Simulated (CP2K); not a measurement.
Band structure of Li3Au (P1, 4 atoms in the cell).

```xyz
4
Lattice="4.7600 0.0000 0.0000 1.3106 4.5761 0.0000 -3.0353 -2.2880 2.8653" Properties=species:S:1:pos:R:3 pbc="T T T"
Li     2.4027     0.0488     1.3971
Li     0.6179     2.2300     1.4670
Li     3.0990     2.2468    -0.0255
Au    -0.0490     0.0505     0.0267
```

Method of the run: PBEsol, GPW, DZVP-MOLOPT-SR-GTH basis, GTH-PBE potentials (GTH_POTENTIALS) in CP2K 2026.2.

Settings: CUTOFF = 500 Ry; REL_CUTOFF = 40 Ry; SMEAR/METHOD = GAUSSIAN; SIGMA = 0.1 eV; KPOINTS/SCHEME = MACDONALD 7 7 8 0 0 0.0625; XC_FUNCTIONAL = PBE:PBESOL; Li/BASIS_SET = DZVP-MOLOPT-SR-GTH-q3; Li/POTENTIAL = GTH-PBE-q3; Au/BASIS_SET = DZVP-MOLOPT-SR-GTH-q11; Au/POTENTIAL = GTH-PBE-q11; METHOD = GPW; EPS_DEFAULT = 1e-10; EXTRAPOLATION = USE_GUESS; NGRIDS = 5.

The starting cell comes from a database of computed structures (which also holds hypothetical and non-ambient phases and stackings), without a prior relaxation at this level. Its atoms were displaced at random from the sites of space group no. 139. Spin-orbit coupling is off. Values carry the incompleteness of an atom-centred basis. The potentials were made for another functional than the one used.

Levels in eV from the Fermi level, bands 7 to 12:
```tsv
point	7	8	9	10	11	12
Γ	-4.29	-4.25	-3.97	2.58	4.34	4.36
X	-4.05	-3.72	-2.52	-0.80	-0.27	-0.20
Y	-4.07	-3.94	-3.20	-0.57	-0.35	0.01
S	-4.17	-4.09	-3.51	-1.00	-0.94	3.04
Z	-3.99	-3.93	-3.72	-2.17	1.38	1.40
S1	-4.17	-4.09	-3.51	-1.00	-0.94	3.04
N	-4.11	-4.02	-3.34	-1.98	1.98	2.96
P	-4.25	-3.72	-2.61	-0.57	-0.51	0.11
Y1	-4.08	-3.94	-3.20	-0.56	-0.35	0.02
```

Bands cross the Fermi level along this path, so the cell is metallic at this level.

Higher empty bands are left out: an atom-centred basis made for the valence describes them poorly.
